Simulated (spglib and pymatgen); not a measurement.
Simulated powder pattern, Co Kα, λ = 1.79026 Å (kinematic, ideal powder, no thermal factors, no anomalous dispersion; the 14 strongest lines at most, above 1 %, up to 2θ = 90°):

```
2θ (°)  I/Imax (%)
------  ----------
21.16          100
23.46           69
23.72           68
26.15           51
30.91           28
31.95           22
32.03           52
32.67           44
33.00           51
34.73           17
44.90           16
48.44           14
49.82           13
53.56           16
```

Pick the candidate that matches the pattern.
A) CoSnH12(OF)6, R-3, hexagonal axes (No. 148), a = b = 9.9351 Å, c = 10.0988 Å, α = β = 90.00°, γ = 120.00°
B) CdSn2H12(OF)6, P-1 (No. 2), a = 6.7105 Å, b = 7.0381 Å, c = 7.0642 Å, α = 78.01°, β = 79.18°, γ = 70.34°
C) ZnSn2H12(OF)6, P-1 (No. 2), a = 7.0619 Å, b = 7.1518 Å, c = 7.1717 Å, α = 76.19°, β = 72.46°, γ = 79.76°

B, CdSn2H12(OF)6, P-1 (No. 2), a = 6.7105 Å, b = 7.0381 Å, c = 7.0642 Å, α = 78.01°, β = 79.18°, γ = 70.34°

Other candidates: ZnSn2H12(OF)6, DFT-relaxed, Materials Project mp-1194155; CoSnH12(OF)6, DFT-relaxed, Materials Project mp-24003.

Structure: Materials Project mp-1183864, relaxed with DFT. By spglib and pymatgen, symprec 0.01 Å.
